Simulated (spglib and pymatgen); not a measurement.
A powder of LiErO2 is tetragonal.

Simulated powder pattern, Cu Kα, λ = 1.54184 Å (kinematic, ideal powder, no thermal factors, no anomalous dispersion; the 18 strongest lines at most, above 1 %, up to 2θ = 90°):

| 2θ (°) | I/Imax (%) |
|---|---|
| 22.10 | 100 |
| 33.29 | 27 |
| 33.86 | 49 |
| 35.03 | 22 |
| 41.30 | 30 |
| 47.33 | 28 |
| 49.10 | 15 |
| 54.04 | 15 |
| 55.24 | 23 |
| 59.83 | 9.6 |
| 62.09 | 11 |
| 64.59 | 5.4 |
| 66.04 | 12 |
| 70.55 | 13 |
| 71.25 | 11 |
| 79.60 | 6.0 |
| 84.84 | 4.3 |
| 88.47 | 5.3 |

### Question
Index the lines and give the lattice centring and cell parameters.

### Answer
Centring I, a = b = 4.3726 Å, c = 10.2455 Å, α = β = γ = 90.00°. Lines: 22.10° (101), 33.29° (103), 33.86° (112), 35.03° (004), 41.30° (200), 47.33° (211), 49.10° (105), 54.04° (213), 55.24° (204), 59.83° (220), 62.09° (116), 64.59° (301), 66.04° (215), 70.55° (312), 71.25° (224), 79.60° (321), 84.84° (323), 88.47° (208). The structure behind the pattern has space group I4₁/amd, origin choice 1 (No. 141); the lines alone need not fix it.

The structure is the DFT-relaxed one (GGA, GGA+U or r2SCAN) of Materials Project entry mp-10971. By spglib and pymatgen, symprec 0.01 Å.
